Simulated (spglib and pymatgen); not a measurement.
Space group Imma (No. 74); a = 4.3872 Å, b = 6.9022 Å, c = 7.4769 Å, α = β = γ = 90.00°

```csv
atom,site,symmetry,x,y,z
Tm,4e,mm2,0.0000,0.2500,0.0295
Zn,8h,m..,0.0000,0.0430,0.6660
```

**Question.** List all atoms of the conventional cell.

**Answer.** 12 atoms, in fractional coordinates:

| atom | x | y | z |
|---|---|---|---|
| Tm | 0.0000 | 0.2500 | 0.0295 |
| Tm | 0.0000 | 0.7500 | 0.9705 |
| Tm | 0.5000 | 0.2500 | 0.4705 |
| Tm | 0.5000 | 0.7500 | 0.5295 |
| Zn | 0.0000 | 0.0430 | 0.6660 |
| Zn | 0.0000 | 0.4570 | 0.6660 |
| Zn | 0.0000 | 0.5430 | 0.3340 |
| Zn | 0.0000 | 0.9570 | 0.3340 |
| Zn | 0.5000 | 0.0430 | 0.8340 |
| Zn | 0.5000 | 0.4570 | 0.8340 |
| Zn | 0.5000 | 0.5430 | 0.1660 |
| Zn | 0.5000 | 0.9570 | 0.1660 |

Structure: Materials Project mp-569406, relaxed with DFT. (spglib and pymatgen; tolerance 0.01 Å.)
